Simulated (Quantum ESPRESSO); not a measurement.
A self-consistent single point of ScHO2 (P1, 4 atoms in the cell) with Quantum ESPRESSO

Method: LDA (PZ), GBRV 1.5 ultrasoft (LDA) pseudopotentials (plane waves; Quantum ESPRESSO).

This input was run:

```fortran
&control
   calculation = 'scf'
   prefix = 'ScHO2'
   outdir = './tmp'
   pseudo_dir = './'
   verbosity = 'high'
   tprnfor = .true.
   tstress = .true.
/
&system
   ibrav = 0
   nat = 4
   ntyp = 3
   ecutwfc = 50
   ecutrho = 400
   occupations = 'fixed'
   nbnd = 18
/
&electrons
   conv_thr = 1.0d-10
/
ATOMIC_SPECIES
Sc    44.9559  sc_lda_v1.uspp.F.UPF
H      1.0080  h_lda_v1.4.uspp.F.UPF
O     15.9990  o_lda_v1.2.uspp.F.UPF
ATOMIC_POSITIONS bohr
Sc    0.1482518417    0.3282717676    0.3186252811
H    -0.0688913285   -0.0171586349   12.6717444699
O     0.0073837232   -0.1509921539   14.9770321569
O    -0.0867472913   -0.1601163805   10.5625226823
K_POINTS automatic
8 8 8  0 0 0
CELL_PARAMETERS angstrom
   1.6165900000     0.9333390000     4.5309230000
  -1.6165900000     0.9333390000     4.5309230000
   0.0000000000    -1.8666770000     4.5309230000
```

Output, abridged:

```
     G-vector sticks info
     --------------------
     sticks:   dense  smooth     PW     G-vecs:    dense   smooth      PW
     Sum        1705     847    273                37501    13233    2489

     bravais-lattice index     =            0
     lattice parameter (alat)  =       9.2604  a.u.
     unit-cell volume          =     276.8048 (a.u.)^3
     number of atoms/cell      =            4
     number of atomic types    =            3
     number of electrons       =        24.00
     number of Kohn-Sham states=           18
     kinetic-energy cutoff     =      50.0000  Ry
     charge density cutoff     =     400.0000  Ry
     scf convergence threshold =      1.0E-10
     mixing beta               =       0.7000
     number of iterations used =            8  plain     mixing
     Exchange-correlation= SLA  PZ   NOGX NOGC
                           (   1   1   0   0   0   0   0)

     crystal axes: (cart. coord. in units of alat)
               a(1) = (   0.329891   0.190462   0.924606 )
               a(2) = (  -0.329891   0.190462   0.924606 )
               a(3) = (   0.000000  -0.380925   0.924606 )

     reciprocal axes: (cart. coord. in units 2 pi/alat)
               b(1) = (  1.515654  0.875063  0.360514 )
               b(2) = ( -1.515654  0.875063  0.360514 )
               b(3) = (  0.000000 -1.750127  0.360514 )

     ./sc_lda_v1.uspp.F.UPF
     Pseudo is Ultrasoft + core correction, Zval = 11.0
     Using radial grid of  849 points,  6 beta functions with:
     Q(r) pseudized with  6 coefficients,  rinner =    1.200   1.200   1.200
                                                       1.200   1.200

     ./h_lda_v1.4.uspp.F.UPF
     Pseudo is Ultrasoft, Zval =  1.0
     Using radial grid of  615 points,  2 beta functions with:
     Q(r) pseudized with  8 coefficients,  rinner =    0.700

     ./o_lda_v1.2.uspp.F.UPF
     Pseudo is Ultrasoft + core correction, Zval =  6.0
     Using radial grid of  737 points,  5 beta functions with:
     Q(r) pseudized with  8 coefficients,  rinner =    0.900   0.900   0.900
                                                       0.900   0.900

     atomic species   valence    mass     pseudopotential
     Sc               11.00    44.95590     Sc( 1.00)
     H                 1.00     1.00800     H ( 1.00)
     O                 6.00    15.99900     O ( 1.00)

     No symmetry found

   Cartesian axes

     site n.     atom                  positions (alat units)
         1        Sc     tau(   1) = (   0.0160093   0.0354491   0.0344074  )
         2        H      tau(   2) = (  -0.0074394  -0.0018529   1.3683827  )
         3        O      tau(   3) = (   0.0007973  -0.0163052   1.6173236  )
         4        O      tau(   4) = (  -0.0093676  -0.0172905   1.1406143  )

   Crystallographic axes

     site n.     atom                  positions (cryst. coord.)
         1        Sc     tau(   1) = (  0.0676890  0.0191600 -0.0496360  )
         2        H      tau(   2) = (  0.4804240  0.5029750  0.4965640  )
         3        O      tau(   3) = (  0.5700080  0.5675910  0.6116040  )
         4        O      tau(   4) = (  0.3818790  0.4102750  0.4414680  )

     number of k points=   260
                       cart. coord. in units 2pi/alat
        k(    1) = (   0.0000000   0.0000000   0.0000000), wk =   0.0039062
        k(    2) = (   0.0000000  -0.2187658   0.0450643), wk =   0.0078125
        k(    3) = (   0.0000000  -0.4375316   0.0901285), wk =   0.0078125
   [... 257 lines left out ...]

     Dense  grid:    37501 G-vectors     FFT dimensions: (  60,  60,  60)

     Smooth grid:    13233 G-vectors     FFT dimensions: (  45,  45,  45)

     Initial potential from superposition of free atoms

     starting charge      23.9979, renormalised to      24.0000

     Self-consistent Calculation

     iteration #  1     ecut=    50.00 Ry     beta= 0.70
     Davidson diagonalization with overlap

---- Real-time Memory Report at c_bands before calling an iterative solver
           186 MiB given to the printing process from OS
           156 MiB allocation reported by mallinfo(arena+hblkhd)
------------------
     ethr =  1.00E-02,  avg # of iterations =  2.3

     total energy              =    -159.96475109 Ry
     estimated scf accuracy    <       1.00149959 Ry

     iteration #  2     ecut=    50.00 Ry     beta= 0.70
     Davidson diagonalization with overlap

---- Real-time Memory Report at c_bands before calling an iterative solver
           297 MiB given to the printing process from OS
           170 MiB allocation reported by mallinfo(arena+hblkhd)
------------------
     ethr =  4.17E-03,  avg # of iterations =  2.1

     total energy              =    -159.22962342 Ry
     estimated scf accuracy    <       5.96875197 Ry

     iteration #  3     ecut=    50.00 Ry     beta= 0.70
     Davidson diagonalization with overlap

---- Real-time Memory Report at c_bands before calling an iterative solver
           298 MiB given to the printing process from OS
           171 MiB allocation reported by mallinfo(arena+hblkhd)
------------------
     ethr =  4.17E-03,  avg # of iterations =  2.0

     total energy              =    -160.46434465 Ry
     estimated scf accuracy    <       0.24178961 Ry

   [... 8 blocks of this kind left out ...]

     iteration # 12     ecut=    50.00 Ry     beta= 0.70
     Davidson diagonalization with overlap

---- Real-time Memory Report at c_bands before calling an iterative solver
           300 MiB given to the printing process from OS
           174 MiB allocation reported by mallinfo(arena+hblkhd)
------------------
     ethr =  2.15E-11,  avg # of iterations =  1.8

     total energy              =    -160.46502978 Ry
     estimated scf accuracy    <          1.3E-10 Ry

     iteration # 13     ecut=    50.00 Ry     beta= 0.70
     Davidson diagonalization with overlap

---- Real-time Memory Report at c_bands before calling an iterative solver
           300 MiB given to the printing process from OS
           174 MiB allocation reported by mallinfo(arena+hblkhd)
------------------
     ethr =  5.58E-13,  avg # of iterations =  2.0

     End of self-consistent calculation

          k = 0.0000 0.0000 0.0000 (  1645 PWs)   bands (ev):

   -41.3223 -20.4300 -20.1361 -20.0235 -12.2969  -9.2255  -1.2425   2.5478
     2.8098   5.0792   5.3206   5.8276   9.9583  10.3870  10.6986  11.1412
    12.8362  13.4506

     occupation numbers
     1.0000   1.0000   1.0000   1.0000   1.0000   1.0000   1.0000   1.0000
     1.0000   1.0000   1.0000   1.0000   0.0000   0.0000   0.0000   0.0000
     0.0000   0.0000

          k = 0.0000-0.2188 0.0451 (  1648 PWs)   bands (ev):

   -41.3129 -20.4481 -20.2011 -20.0396 -12.1798  -9.2615  -1.0696   2.4925
     2.8708   4.7580   5.2050   5.7152   9.9116  10.2852  10.8598  11.6899
    12.8487  13.3850

     occupation numbers
     1.0000   1.0000   1.0000   1.0000   1.0000   1.0000   1.0000   1.0000
     1.0000   1.0000   1.0000   1.0000   0.0000   0.0000   0.0000   0.0000
     0.0000   0.0000

   [... 258 blocks of this kind left out ...]

     highest occupied, lowest unoccupied level (ev):     5.9356    9.1875

!    total energy              =    -160.46502978 Ry
     estimated scf accuracy    <          1.4E-12 Ry

     The total energy is the sum of the following terms:
     one-electron contribution =     -68.08864253 Ry
     hartree contribution      =      44.06899514 Ry
     xc contribution           =     -28.39999135 Ry
     ewald contribution        =    -108.04539104 Ry

     convergence has been achieved in  13 iterations

     Forces acting on atoms (cartesian axes, Ry/au):

     atom    1 type  1   force =    -0.00855028   -0.09402783   -0.15811044
     atom    2 type  2   force =     0.00429433   -0.00774480    0.07713120
     atom    3 type  3   force =    -0.00265072    0.00263257    0.10345505
     atom    4 type  3   force =     0.00690668    0.09914005   -0.02247582

     Total force =     0.247062     Total SCF correction =     0.000002

          total   stress  (Ry/bohr**3)                   (kbar)     P=      -19.22
  -0.00079662  -0.00014725   0.00007831         -117.19      -21.66       11.52
  -0.00014725   0.00045488   0.00066353          -21.66       66.91       97.61
   0.00007831   0.00066353  -0.00005016           11.52       97.61       -7.38

   JOB DONE.
```

The run converged in 13 iterations.

The starting cell comes from a database of computed structures (which also holds hypothetical and non-ambient phases and stackings), without a prior relaxation at this level. Its atoms were displaced at random from the sites of space group no. 166. Forces in this geometry exceed 1 eV/Å.

Cost on one core of a shared machine: roughly 3 min.
